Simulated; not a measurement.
An input for the program (HfIN (layers cut from the bulk crystal)):

```yaml
crystal:
  lattice:
    - [3.6386753935, 0.0, 0.0]
    - [-1.8193376967, 3.1511853269, 0.0]
    - [0.0, 0.0, 57.1]
  atoms:
    - { symbol: I, position: [0.6069530733, 0.3930469267, 0.3513734926] }
    - { symbol: Hf, position: [0.27361974, 0.72638026, 0.3894079724] }
    - { symbol: "N", position: [0.9402864067, 0.0597135933, 0.3963439252] }
    - { symbol: "N", position: [0.27361974, 0.72638026, 0.4267666621] }
    - { symbol: Hf, position: [0.9402864067, 0.0597135933, 0.433697563] }
    - { symbol: I, position: [0.6069530733, 0.3930469267, 0.4716045583] }
    - { symbol: I, position: [0.9402864067, 0.0597135933, 0.5283954417] }
    - { symbol: Hf, position: [0.6069530733, 0.3930469267, 0.566302437] }
    - { symbol: "N", position: [0.27361974, 0.72638026, 0.5732333379] }
    - { symbol: "N", position: [0.6069530733, 0.3930469267, 0.6036560748] }
    - { symbol: Hf, position: [0.27361974, 0.72638026, 0.6105920276] }
    - { symbol: I, position: [0.9402864067, 0.0597135933, 0.6486265074] }
  periodic: [true, true, false]
kpoints:
  mp_grid: { grid: [9, 9, 1] }
hamiltonian:
  xc: pbesol
  pseudopotentials: { kind: paw, paw: { folder: soft_1 }, xc_functional: pbe }
scf:
  occupations: { method: fixed }
gw:
  n_empty_bands: 376
  ecut_chi: 100
  qp_bands: [v1, c1]
  qp_kpoints: []
  bse:
    transition_bands: [v7, c8]
    qp_source: scissors
    spin: both
    broadening: 0.05
    e_max: 7
    de: 0.05
    n_excitons: 12
    scissors: 0.989
```

```sh
dft run input.yaml --threads 2 --pin off --max-ram 92160MiB --backend cuda --events-out ev --progress --plain --runs-dir out --devices 1 --max-vram 13GiB
```

How long will it take on 1 × NVIDIA H100 80GB HBM3 (shared by 6 runs) with 2 threads of AMD EPYC 7R13 (Zen 3), shared host, and how much memory?

It took 4.3 min; on shared hardware allow 2.1 min to 8.5 min. Peak host memory was 8.4 GiB. The sizes that set the cost: 12599 plane waves a state, 12 irreducible k points, 472 bands summed, 1371 plane waves in the screening, 4560 rows in the electron-hole matrix and 13 SCF cycles.

The kernel grows as the square of the matrix size, and full diagonalisation as its cube.

[Paths, hosts, dates, memory and timing lines, banners, echoed tables and standing remarks are left out of the program output.]

[Logs are printed without paths, hosts, clocks, repeated set-up lines and the standing remarks that a program may print on its own settings, such as how far it seeks lower states.]

[Runs of the session that timed out or met a known fault of the program may be left out.]

[Cells called generated may have been cut or substituted from an entry of the Crystallography Open Database or the Materials Project.]

[Hosts, paths, dates, database ids (printed as entryN), source tags and the programs' standing remarks are cut or masked in the printed files.]
